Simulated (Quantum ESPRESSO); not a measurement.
## Habitual settings against a tight run: ScCd₃ (P1, 8 atoms in the cell)

Self-consistent single point.

```yaml
crystal:
  lattice:
    - [6.35417, 0.00000, 0.00000]
    - [-3.17708, 5.50287, 0.00000]
    - [0.00000, 0.00000, 4.84750]
  atoms:
    - { symbol: Sc, position: [0.33903, 0.66382, 0.24594] }
    - { symbol: Sc, position: [0.66265, 0.33084, 0.74947] }
    - { symbol: Cd, position: [0.83159, 0.67124, 0.24466] }
    - { symbol: Cd, position: [0.16297, 0.33264, 0.74795] }
    - { symbol: Cd, position: [0.16218, 0.83121, 0.74884] }
    - { symbol: Cd, position: [0.84063, 0.17228, 0.25358] }
    - { symbol: Cd, position: [0.33067, 0.16452, 0.25633] }
    - { symbol: Cd, position: [0.67028, 0.83345, 0.75324] }
```

Level of theory: PBEsol, GBRV 1.5 ultrasoft (PBESOL) pseudopotentials (plane waves; Quantum ESPRESSO).

Base settings: ecutwfc = 50 Ry; ecutrho = 400 Ry; occupations = smearing; smearing = marzari-vanderbilt; degauss = 0.0099958 Ry; potentials = {Sc: sc_pbesol_v1.uspp.F.UPF, Cd: cd_pbesol_v1.uspp.F.UPF}; K_POINTS = automatic 3 3 4 0 0 0; conv_thr = 1e-10 Ry; mixing_beta = 0.4.

Tight run (finer mesh or higher cutoff; not a proven limit): ecutwfc: 50 Ry → 70 Ry; ecutrho: 400 Ry → 560 Ry; conv_thr: 1e-10 Ry → 7.3e-11 Ry; K_POINTS: automatic 3 3 4 0 0 0 → automatic 5 5 6 0 0 0. It gave Fermi level (on the code's own zero) 11.52 eV; pressure -2.38 GPa; largest force (vector length) 0.244 eV/Å.

Quick runs, as changes from the base:
- A: the base itself
- B: ecutwfc: 50 Ry → 40 Ry; ecutrho: 400 Ry → 320 Ry; smearing: marzari-vanderbilt → gaussian; conv_thr: 1e-10 Ry → 7.3e-06 Ry; K_POINTS: automatic 3 3 4 0 0 0 → automatic 2 2 2 1 1 1
- C: conv_thr: 1e-10 Ry → 7.3e-06 Ry; pseudopotentials: {Sc: sc_pbesol_v1.uspp.F.UPF, Cd: cd_pbesol_v1.uspp.F.UPF} → {Sc: sc_lda_v1.uspp.F.UPF, Cd: cd_lda_v1.uspp.F.UPF}; K_POINTS: automatic 3 3 4 0 0 0 → automatic 4 4 4 0 0 0 [LDA (PZ)]
- D: ecutwfc: 50 Ry → 30 Ry; ecutrho: 400 Ry → 240 Ry; smearing: marzari-vanderbilt → gaussian; degauss: 0.0099958 Ry → 0.0147 Ry; conv_thr: 1e-10 Ry → 7.3e-06 Ry; K_POINTS: automatic 3 3 4 0 0 0 → automatic 3 3 3 0 0 0

Energies are extrapolated to zero smearing width, which holds to low order in the width alone (under cold and Methfessel-Paxton smearing the free energy itself is taken).

Dashes: energy of C, another energy zero.

† marks runs with another functional, U, potentials or spin treatment: their distance from the tight run is not a convergence error alone.

The count of work is k-points × plane waves × bands × iterations; it is no time. Core times come from one kind of shared machine and are given to one figure; runs under 30 s give none.

The starting cell comes from a database of computed structures (which also holds hypothetical and non-ambient phases and stackings), without a prior relaxation at this level. Its atoms were displaced at random from the sites of space group no. 194. In the base run, with a pressure of about -3 GPa the cell is away from its equilibrium volume at this level.

```csv
run,energy less tight (meV/atom),largest miss in a force vector (eV/Å),count of work / tight,core time / tight (rough)
A,55.3,0.030,0.15,0.2
B,36.3,0.054,0.041,0.05
C†,–,0.047,0.17,0.2
D,107.7,0.072,0.031,0.04
```

Among the runs at the tight run's level, the energy misses run from 36.3 to 107.7 meV/atom.

Left out of this page: 2 runs of the series outside the window shown, repeating another row's setting, or not comparable.
